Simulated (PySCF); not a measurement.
Gas-phase reaction: 2 SiF₃ + 3 O ⇌ 2 SiOF₂ + F₂O

Energies from PySCF, thermal terms from the rigid-rotor harmonic-oscillator model, ideal gas at 1 bar. † marks an energy on the PBE0/def2-TZVP geometry and frequencies; other levels use their own. 6-31G* has spherical d functions here. Open shells (unrestricted): SiF₃ (multiplicity 2), O (multiplicity 3); the rest are closed-shell singlets. Spin-orbit splitting is ignored; it lowers the true energy and changes the entropy of O. SiOF₂: computed as isolated molecules; such fragments, hydroxides, amides, oligomers or adducts are transient or little studied in the gas.

PBE0/def2-TZVP gives ΔH°(298 K) = -494 kJ.

Task: What do PBE0/def2-QZVP†, HF/6-31G*, PBE/def2-SVP give?

Result: PBE0/def2-QZVP†: -492 kJ; HF/6-31G*: 347 kJ; PBE/def2-SVP: -678 kJ. For scale, ΔH°(298 K) is -494 kJ at this level, -550 kJ at ωB97M-V/def2-TZVP†, and runs from -2067 to 347 kJ over the 20 levels computed († marks an energy on the PBE0/def2-TZVP geometry).
